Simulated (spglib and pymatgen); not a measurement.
```cif
data_Ge8Ho12Ni4
_chemical_formula_sum 'Ho12 Ni4 Ge8'
_space_group_name_H-M_alt 'Pnma'
_space_group_IT_number 62
_space_group_name_Hall '-P 2ac 2n'
_cell_length_a 11.32724
_cell_length_b 4.14682
_cell_length_c 11.24057
_cell_angle_alpha 90.000
_cell_angle_beta 90.000
_cell_angle_gamma 90.000
loop_
_atom_site_label
_atom_site_type_symbol
_atom_site_symmetry_multiplicity
_atom_site_Wyckoff_symbol
_atom_site_fract_x
_atom_site_fract_y
_atom_site_fract_z
_atom_site_occupancy
Ho1 Ho 4 c 0.37878 0.25000 0.44185 1
Ho2 Ho 4 c 0.05594 0.25000 0.37138 1
Ho3 Ho 4 c 0.21869 0.25000 0.69816 1
Ni1 Ni 4 c 0.12923 0.25000 0.13081 1
Ge1 Ge 4 c 0.01812 0.75000 0.18509 1
Ge2 Ge 4 c 0.30994 0.25000 0.00416 1
```

Question: List the strongest reflections for Mo Kα radiation (λ = 0.71073 Å).

Answer: Simulated powder pattern, Mo Kα, λ = 0.71073 Å (kinematic, ideal powder, no thermal factors, no anomalous dispersion; the 30 strongest lines at most, above 1 %, up to 2θ = 45°):

```tsv
2θ (°)	d (Å)	I/Imax (%)	hkl
11.08	3.680	20	(111)
12.72	3.207	44	(211)
13.02	3.134	47	(302)
14.20	2.875	61	(212)
14.69	2.780	100	(013)
14.87	2.746	34	(401)
14.97	2.727	40	(104)
15.07	2.710	36	(311)
15.13	2.700	29	(113)
16.16	2.529	29	(402)
16.23	2.517	21	(204)
16.34	2.500	82	(312)
17.86	2.290	46	(411)
17.94	2.279	19	(114)
18.42	2.221	15	(501)
18.95	2.159	17	(412)
19.01	2.152	29	(214)
19.58	2.090	25	(205)
19.74	2.073	67	(020)
21.20	1.932	23	(305)
23.35	1.756	30	(513)
23.72	1.729	20	(322)
24.80	1.655	18	(421)
24.87	1.651	21	(124)
25.61	1.603	16	(422)
27.70	1.485	16	(117)
27.94	1.472	18	(225)
28.50	1.444	15	(506)
29.13	1.413	18	(325)
34.91	1.185	15	(526)
```

Coordinates from mp-1190282 of the Materials Project (computed, not measured). Worked out with spglib and pymatgen to 0.01 Å.
